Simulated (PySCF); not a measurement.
Gas-phase reaction: 2 H2SiO + 2 H2 → 2 SiH4 + O2

Computed with PySCF and rigid-rotor harmonic-oscillator thermochemistry at 1 bar. † marks an energy on the PBE0/def2-TZVP geometry and frequencies; other levels use their own. 6-31G* has spherical d functions here. Open shells (unrestricted): O2 (multiplicity 3); the rest are closed-shell singlets. H2SiO: computed as isolated molecules; such fragments, hydroxides, amides, oligomers or adducts are transient or little studied in the gas.

HF/6-31G* gives ΔH°(298 K) = 56 kJ.

Task: What do LDA/def2-TZVP†, r2SCAN/def2-TZVP†, ωB97X-V/def2-TZVP† give?

Result: LDA/def2-TZVP†: 218 kJ; r2SCAN/def2-TZVP†: 208 kJ; ωB97X-V/def2-TZVP†: 189 kJ. For scale, ΔH°(298 K) is 56 kJ at this level, 228 kJ at ωB97M-V/def2-TZVP†, and runs from 56 to 732 kJ over the 20 levels computed († marks an energy on the PBE0/def2-TZVP geometry).
